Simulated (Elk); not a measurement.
# ThCo5: which magnetic order is lowest

Aim: find out whether ThCo5 carries moments, and which collinear order costs least.

Calculated with Elk 11.2.3 (patched build); PBE; all-electron APW+lo, Dirac cores, scalar-relativistic bands.

This is a report of a sequence of runs, with most program output left out.

## 1. Set-up

The structure is hexagonal, space group P6/mmm (No. 191). The conventional cell has a = 4.999 Å, b = 4.999 Å, c = 4.002 Å, α = 90.00°, β = 90.00°, γ = 120.00°. Th has 18 Co at 2.89 to 3.20 Å nearest. Nearest to Co lie 8 Co at 2.47 to 2.50 Å and 4 Th at 3.20 Å. Co has 9 Co at 2.47 to 2.89 Å and 3 Th at 2.89 Å nearest. Farther neighbours are not listed.

## 2. Order 1, typed as ferro +++++

Parallel moments need no larger cell; this start tests for a ferromagnetic state only.

Moments are seeded by fields in the spheres (the last three columns under atoms), set against the wanted direction and reduced each loop.

Contents of elk.in:

```
tasks
  0
  33
  73

xctype
  20

rgkmax
  7.0

nempty
  8

swidth
  0.001

reducebf
  0.7

epsengy
  1e-05

maxscl
  150

lmaxi
  3

spinpol
  .true.

sppath
  './'

avec
  9.44674089700 0.00000000000 0.00000000000
  -4.72337044850 8.18111759974 0.00000000000
  0.00000000000 0.00000000000 7.56173908769

atoms
  2
  'Th.in'
  1
  0.0000000000 0.0000000000 0.0000000000   0.000000 0.000000 0.000000
  'Co.in'
  5
  0.5000000000 0.0000000000 0.5000000000   0.000000 0.000000 -0.300000
  0.5000000000 0.5000000000 0.5000000000   0.000000 0.000000 -0.300000
  0.0000000000 0.5000000000 0.5000000000   0.000000 0.000000 -0.300000
  0.3333333333 0.6666666667 0.0000000000   0.000000 0.000000 -0.300000
  0.6666666667 0.3333333333 0.0000000000   0.000000 0.000000 -0.300000

ngridk
  6 6 6

plot3d
  0 0 0
  1 0 0
  0 1 0
  0 0 1
  25 25 21
```

Command:

```bash
$ OMP_NUM_THREADS=4 elk
```

Elapsed: 6.7 min, on 4 threads of Arm Neoverse V2, shared host; peak memory 0.82 GiB.

Spin moment in the muffin-tin sphere by atom:

```
atom  spin moment in the muffin-tin sphere (μB)
 Th1                                      -0.26
 Co2                                       1.46
 Co3                                       1.46
 Co4                                       1.46
 Co5                                       1.33
 Co6                                       1.33
```

Numbers from this step:

| Property | Result |
| --- | --- |
| density of states at the Fermi level | 9.485 states/eV/cell |
| moment between the spheres | -0.3555 μB |
| magnetization | 6.407 μB |
| final state | ferromagnetic |

After 27 cycles the largest moment stands at 1.46 μB.

## 3. Order 2, typed as ferri ++-+-

Another pattern of signs weighs the neighbour shells otherwise.

elk.in, as its differences from that of step 2:

```diff
@@ -2,4 +2,2 @@
   0
-  33
-  73
 
@@ -49,5 +47,5 @@
   0.5000000000 0.5000000000 0.5000000000   0.000000 0.000000 -0.300000
-  0.0000000000 0.5000000000 0.5000000000   0.000000 0.000000 -0.300000
+  0.0000000000 0.5000000000 0.5000000000   0.000000 0.000000 0.300000
   0.3333333333 0.6666666667 0.0000000000   0.000000 0.000000 -0.300000
-  0.6666666667 0.3333333333 0.0000000000   0.000000 0.000000 -0.300000
+  0.6666666667 0.3333333333 0.0000000000   0.000000 0.000000 0.300000
 
@@ -55,8 +53 @@
   6 6 6
-
-plot3d
-  0 0 0
-  1 0 0
-  0 1 0
-  0 0 1
-  25 25 21
```

Command:

```bash
$ OMP_NUM_THREADS=4 elk
```

Elapsed: 70 min, on 4 threads; peak memory 0.86 GiB.

The run was cut off at its time limit.

It was cut off while still iterating. More time helps where the residual falls; where it has stalled, the mixing must change.

After 97 loops the RMS change of the potential stands at 1e-03 Ha, and it does not fall steadily.

## 4. Order 3, typed as no spin polarisation

This run holds no moments, which gives a state to set the others against.

Contents of elk.in:

```
tasks
  0

xctype
  20

rgkmax
  7.0

nempty
  8

swidth
  0.001

epsengy
  1e-05

maxscl
  150

lmaxi
  3

sppath
  './'

avec
  9.44674089700 0.00000000000 0.00000000000
  -4.72337044850 8.18111759974 0.00000000000
  0.00000000000 0.00000000000 7.56173908769

atoms
  2
  'Th.in'
  1
  0.0000000000 0.0000000000 0.0000000000   0.000000 0.000000 0.000000
  'Co.in'
  5
  0.5000000000 0.0000000000 0.5000000000   0.000000 0.000000 0.000000
  0.5000000000 0.5000000000 0.5000000000   0.000000 0.000000 0.000000
  0.0000000000 0.5000000000 0.5000000000   0.000000 0.000000 0.000000
  0.3333333333 0.6666666667 0.0000000000   0.000000 0.000000 0.000000
  0.6666666667 0.3333333333 0.0000000000   0.000000 0.000000 0.000000

ngridk
  6 6 6
```

Command:

```bash
$ OMP_NUM_THREADS=4 elk
```

Run time: 41 s. Hardware: 4 threads; peak memory 0.27 GiB.

Numbers from this step:

- density of states at the Fermi level: 13.22 states/eV/cell
- final state: non-magnetic (no spin polarisation)

It lies 88.6 meV a seeded atom over the first start.

## 5. Ranking

These are free energies at a smearing of 0.0272 eV, so its entropy term is in the differences. They are divided by the number of seeded atoms, so that cells of unlike size compare.

Orders:

```csv
start,final state,typed order kept,energy over the lowest (meV a seeded atom),largest sphere moment (μB),net moment (μB a primitive cell),DOS at the Fermi level (states/eV a primitive cell),mesh matched,CPU time (s)
ferro +++++,ferromagnetic,yes,0,1.458,6.407,9.485,yes,1571
no spin polarisation,non-magnetic,-,88.58,0,0,13.22,yes,151.7
```

## 6. Outcome

| Item | Value |
| --- | --- |
| lower run | with moments |
| largest site moment | 1.46 μB |
| next state | non-magnetic, 88.6 meV a seeded atom higher |
| energy gained by spin polarisation | 88.6 meV a seeded atom |

No opposed order could be compared. The parallel start holds moments up to 1.46 μB. 1 start gave no converged result and is missing from the ranking; when cut off, the typed pattern was already lost. No antiferromagnetic order was obtained, so the session says nothing on how the moments order.

[Logs and program files are shortened in this print: banners, set-up blocks, solver, clock and traceback lines can be left out without a mark of their own.]

[Logs are printed without paths, hosts, clocks, repeated set-up lines and the standing remarks that a program may print on its own settings, such as how far it seeks lower states.]

[Hosts, paths, dates, database ids (printed as entryN), source tags and the programs' standing remarks are cut or masked in the printed files.]

[Where a cell is said to come from a database of computed structures, the database is the Materials Project.]
